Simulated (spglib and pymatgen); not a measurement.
```
NdCdAu
1.0
    7.80918     0.00000     0.00000
   -3.90459     6.76295     0.00000
    0.00000     0.00000     4.10930
Nd Cd Au
3 3 3
Cartesian
  4.62944   0.00000   0.00000
  1.58987   2.75374   0.00000
 -2.31472   4.00921   0.00000
  1.97424   0.00000   2.05465
  2.91747   5.05321   2.05465
 -0.98712   1.70974   2.05465
  0.00000   4.50863   2.05465
  3.90459   2.25432   2.05465
  0.00000   0.00000   0.00000
```

Compute the reciprocal basis b1, b2, b3 (a_i·b_j = 2π δ_ij).

rows in 1/Å:
```
0.8046  0.4645  0.0000
0.0000  0.9291  0.0000
0.0000  0.0000  1.5290
```

Zone volume 1.143 Å⁻³.

How many irreducible k-points remain of a Γ-centred 4×4×6 mesh, with time reversal?

16 of 96.

Structure: Materials Project mp-1209833, relaxed with DFT. By spglib and pymatgen, symprec 0.01 Å.
